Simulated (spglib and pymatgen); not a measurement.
Film: AgPt, P-6m2 (No. 187), a = b = 2.7830 Å, c = 4.7951 Å, α = β = 90.00°, γ = 120.00°.

Substrate: Ge, Fd-3m, origin choice 1 (No. 227), a = b = c = 5.6749 Å, α = β = γ = 90.00°; face (110).

### Question
Find a small coincidence cell for low-index faces of AgPt on Ge (110), and its misfit.

### Answer
Several could match; the one computed here: lattice matching after Zur and McGill, cells up to 250 Å², about 3 % in length and 1 % in angle, strain as put on the film; geometry alone, chemistry at the interface ignored.

| film face | film meshes | substrate meshes | area (Å²) | side 1 (Å) | side 2 (Å) | angle (°) | strain 1 (%) | strain 2 (%) |
|---|---|---|---|---|---|---|---|---|
| (001) | 20 | 6 | 136.6 | 9.83 | 13.90 | 90.0 | +2.0 | -0.1 |
| (100) | 10 | 6 | 136.6 | 5.67 | 24.08 | 90.0 | +2.0 | +0.4 |
| (110) | 10 | 10 | 227.7 | 13.31 | 17.49 | 78.0 | -2.1 | +0.8 |
| (101) | 12 | 8 | 182.2 | 5.67 | 32.10 | 90.0 | +2.0 | -0.3 |

Ge: Coordinates from mp-32 of the Materials Project (computed, not measured).

Structure: Materials Project mp-1183209, relaxed with DFT. (spglib and pymatgen; tolerance 0.01 Å.)
